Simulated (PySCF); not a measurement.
Gas-phase reaction: 2 Al(CH₃)₃ + C + F₂ = 2 Al(CH₃)₂F + C₃H₆ (cyclic)

Energies from PySCF, thermal terms from the rigid-rotor harmonic-oscillator model, ideal gas at 1 bar. † marks an energy on the PBE0/def2-TZVP geometry and frequencies; other levels use their own. MP2 and CCSD(T) freeze the core. 6-31G* has spherical d functions here. Open shells (unrestricted): C (multiplicity 3, electronic degeneracy 9); the rest are closed-shell singlets. Spin-orbit splitting is ignored; it lowers the true energy and changes the entropy of C. B3LYP is the form with VWN-RPA correlation. Methyl groups turn as free rotors in Al(CH₃)₃, Al(CH₃)₂F. Al(CH₃)₂F: computed as isolated molecules; such fragments, hydroxides, amides, oligomers or adducts are transient or little studied in the gas. MP2 isn't extrapolated to the basis-set limit; its ΔH°(298 K) is -1494.6 kJ in def2-SVP and -1501.7 kJ in def2-TZVPP. CCSD(T) isn't extrapolated to the basis-set limit. The harmonic model lacks anharmonicity and excited electronic states, which grow with temperature; levels with a mode under 35 cm⁻¹ are left out.

ΔH° and ΔS° at 298 K: B3LYP/6-31G* -1436 kJ, -154 J/K; BLYP/def2-TZVP† -1411 kJ, -153 J/K; CCSD(T)/def2-SVP† -1427 kJ, -153 J/K; HF/def2-TZVP† -1324 kJ, -153 J/K; MP2/def2-TZVPP† -1502 kJ, -153 J/K; PBE/def2-SVP -1464 kJ, -153 J/K.

Question: With the heat capacities included, give log10 K (1 bar) at 1000, 1200, 1400, 1600, 1800 K from B3LYP/6-31G*, BLYP/def2-TZVP†, CCSD(T)/def2-SVP†, HF/def2-TZVP†, MP2/def2-TZVPP†, PBE/def2-SVP.

Answer: 
```csv
T (K),B3LYP/6-31G*,BLYP/def2-TZVP†,CCSD(T)/def2-SVP†,HF/def2-TZVP†,MP2/def2-TZVPP†,PBE/def2-SVP
1000,66.5,65.2,66.1,60.7,70.0,68.0
1200,54.0,52.9,53.6,49.1,56.8,55.2
1400,45.0,44.1,44.7,40.8,47.5,46.1
1600,38.3,37.4,38.0,34.6,40.4,39.2
1800,33.0,32.3,32.8,29.8,35.0,33.9
```
